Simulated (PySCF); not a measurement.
Gas-phase reaction: 2 GeCl₃ + 2 CCl₃ ⇌ 2 GeCl₄ + C₂Cl₄

Method: PySCF energies plus ideal-gas RRHO corrections (1 bar). † marks an energy on the PBE0/def2-TZVP geometry and frequencies; other levels use their own. MP2 freezes the core. 6-31G* has spherical d functions here. Open shells (unrestricted): GeCl₃ (multiplicity 2), CCl₃ (multiplicity 2); the rest are closed-shell singlets. Ge: all electrons, no relativistic terms. GeCl₃: computed as isolated molecules; such fragments, hydroxides, amides, oligomers or adducts are transient or little studied in the gas. MP2 isn't extrapolated to the basis-set limit.

```json
[
 {"level": "HF/6-31G*", "ΔH°(298 K), kJ": "-525"},
 {"level": "HF/def2-TZVP†", "ΔH°(298 K), kJ": "-538"},
 {"level": "MP2/def2-TZVPP†", "ΔH°(298 K), kJ": "-751"},
 {"level": "PBE/def2-TZVP†", "ΔH°(298 K), kJ": "(withheld)"},
 {"level": "PBE0/def2-SVP†", "ΔH°(298 K), kJ": "(withheld)"},
 {"level": "PBE0/def2-TZVP", "ΔH°(298 K), kJ": "(withheld)"},
 {"level": "ωB97M-V/def2-TZVP†", "ΔH°(298 K), kJ": "-675"}
]
```

Q: What belongs in the gaps?

A: 
- PBE/def2-TZVP†, ΔH°(298 K), kJ: -593
- PBE0/def2-SVP†, ΔH°(298 K), kJ: -644
- PBE0/def2-TZVP, ΔH°(298 K), kJ: -623
